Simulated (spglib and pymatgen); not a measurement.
## Zr$_{2}$Fe$_{3}$Ge in P6₃/mmc

Space group P6₃/mmc (No. 194); a = b = 5.010 Å, c = 8.297 Å, α = β = 90.00°, γ = 120.00°

```json
[
 {"atom": "Zr", "site": "4f", "symmetry": "3m.", "x": "0.3333", "y": "0.6667", "z": "0.0647"},
 {"atom": "Fe", "site": "6h", "symmetry": "mm2", "x": "0.3430", "y": "0.1715", "z": "0.2500"},
 {"atom": "Ge", "site": "2a", "symmetry": "-3m.", "x": "0.0000", "y": "0.0000", "z": "0.0000"}
]
```

Q: Describe the stacking of atomic layers parallel to (001) and the surface mesh of an ideal cut.

A: Surface mesh 5.010 Å × 5.010 Å, angle 120.0°, area 21.74 Å². The stacking repeats (up to a lateral shift) every 8.297 Å. Layers (atoms within 0.1 Å grouped), per mesh:

| layer | height (Å) | atoms | gap to next (Å) |
|---|---|---|---|
| 1 | 0.00 | Fe3 | 1.54 |
| 2 | 1.54 | Zr | 0.54 |
| 3 | 2.07 | Ge | 0.54 |
| 4 | 2.61 | Zr | 1.54 |
| 5 | 4.15 | Fe3 | 1.54 |
| 6 | 5.69 | Zr | 0.54 |
| 7 | 6.22 | Ge | 0.54 |
| 8 | 6.76 | Zr | 1.54 |

Structure: Materials Project mp-21040, relaxed with DFT. By spglib and pymatgen, symprec 0.01 Å.
